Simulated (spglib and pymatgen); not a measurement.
KTe2F9: triclinic, a = 4.6812 Å, b = 9.2467 Å, c = 9.3395 Å, α = 108.82°, β = 95.35°, γ = 96.14°.

### Question
Give the spacings of the planes (112) and (3 -1 -1) and the angle between them.

### Answer
d(112) = 2.574 Å, d(3 -1 -1) = 1.550 Å, angle between normals 63.3°; both lie in the zone [1 7 -4].

### Question
Give the spacings of the planes (1 3 -1) and (3 -1 1) and the angle between them.

### Answer
d(1 3 -1) = 2.435 Å, d(3 -1 1) = 1.509 Å, angle between normals 61.9°; both lie in the zone [1 -2 -5].

### Question
Compute d for (210) and (101) and their interplanar angle.

### Answer
d(210) = 2.152 Å, d(101) = 3.870 Å, angle between normals 25.0°; both lie in the zone [1 -2 -1].

Coordinates from mp-29144 of the Materials Project (computed, not measured). Worked out with spglib and pymatgen to 0.01 Å.
